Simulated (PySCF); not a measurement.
Computed Raman spectrum (relative Raman activity) of a molecule C₃H₉Al. Coordinates come from a ωB97X-D3(BJ)/def2-SVP optimisation. Other conformers were not sampled. These are ωB97X-D3(BJ)/def2-SVP in PySCF values and carry that method's errors. Frequencies are harmonic and unscaled.

Lines under 2 % of the strongest are left out, and lines within 2 cm⁻¹ are merged.

ν (cm⁻¹): 54 (vw), 527 (vw), 547 (w), 635 (w), 807 (w), 912 (vw), 1247 (w), 1468 (w), 1494 (w), 1936 (m), 1938 (vs), 2998 (m), 3037 (vs), 3115 (s), 3138 (m) (against the strongest line: vs over 80 %, s over 45 %, m over 15 %, w over 4 %, vw less)

### Question
Which molecule gave these data?
A. [CH3][Al]([CH3])[CH3]
B. C[CH2][AlH][CH3]
C. C[CH](C)[AlH2]
D. CC[CH2][AlH2]

### Answer
C, C[CH](C)[AlH2]
